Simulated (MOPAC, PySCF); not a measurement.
Ligands exchanged one at a time, In F-NH2. Isolated molecules, 0 K electronic values unless said otherwise. One relaxed conformer stands for each flexible species; it need not be the lowest. Strings in code marks are SMILES.

Quantity: redistribution energy (mixed species minus the weighted end members), in kJ/mol. Semi-empirical values (MOPAC) are differences of heats of formation.

Level 1: BP86/6-31G* (LANL2DZ on In) // r2SCAN-D4/def2-TZVP (PySCF)
Level 2: M06-2X/6-31G* (LANL2DZ on In) // r2SCAN-D4/def2-TZVP (PySCF)
Level 3: PBE/6-31G* (LANL2DZ on In) // r2SCAN-D4/def2-TZVP (PySCF)
Level 4: PM7 // r2SCAN-D4/def2-TZVP (MOPAC)

```
species                                          level 1  level 2  level 3  level 4
-----------------------------------------------  -------  -------  -------  -------
1 of 3 F replaced by NH2: `[In]([F])([F])[NH2]`   -19.67   -17.30   -19.77    -3.53
2 of 3 F replaced by NH2: `[NH2][In]([F])[NH2]`   -13.76   -12.65   -14.05     6.57
```
